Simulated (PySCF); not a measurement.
Vertical excitations of a molecule C₈H₈ from PySCF with TDA-PBE/def2-SVPD, as energy in eV (oscillator strength): 4.00 (0.000), 4.56 (0.000), 4.62 (0.898), 5.11 (0.000), 5.23 (0.000), 5.43 (0.002). Lowest triplet (TDA): 1.87 eV. Geometry: B3LYP-D3(BJ)/def2-SVP. Other conformers were not sampled.

### Question
Which structure fits?
(A) C=c1ccc(=C)cc1
(B) C=C=C1C=CCC1=C
(C) C=C=CC#C/C=C\C
(D) C#C/C=C/C(C)=C=C

### Answer
A, C=c1ccc(=C)cc1
